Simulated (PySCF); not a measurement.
Gas-phase reaction: 2 GeHF3 ⇌ GeF2 + GeH2 + 2 F2

Energies from PySCF, thermal terms from the rigid-rotor harmonic-oscillator model, ideal gas at 1 bar. † marks an energy on the PBE0/def2-TZVP geometry and frequencies; other levels use their own. CCSD(T) freezes the core. 6-31G* has spherical d functions here. All species are closed-shell singlets. Ge: all electrons, no relativistic terms. GeHF3, GeH2: computed as isolated molecules; such fragments, hydroxides, amides, oligomers or adducts are transient or little studied in the gas. CCSD(T) isn't extrapolated to the basis-set limit; its ΔH°(298 K) is 1487.4 kJ in def2-SVP and 1534.8 kJ in def2-TZVPP. The harmonic model lacks anharmonicity and excited electronic states, which grow with temperature; levels with a mode under 35 cm⁻¹ are left out.

ΔH° and ΔS° at 298 K: CCSD(T)/def2-SVP† 1487 kJ, 306 J/K; CCSD(T)/def2-TZVPP† 1535 kJ, 306 J/K; HF/6-31G* 1557 kJ, 310 J/K; HF/def2-TZVP† 1624 kJ, 306 J/K.

Q: With the heat capacities included, give log10 K (1 bar) at 500, 800, 1400, 1600, 2500 K from CCSD(T)/def2-SVP†, CCSD(T)/def2-TZVPP†, HF/6-31G*, HF/def2-TZVP†.

A: 
```csv
T (K),CCSD(T)/def2-SVP†,CCSD(T)/def2-TZVPP†,HF/6-31G*,HF/def2-TZVP†
500,-139.4,-144.4,-146.4,-153.8
800,-81.3,-84.4,-85.6,-90.3
1400,-40.0,-41.8,-42.3,-45.1
1600,-33.2,-34.7,-35.2,-37.7
2500,-16.1,-17.1,-17.2,-19.0
```
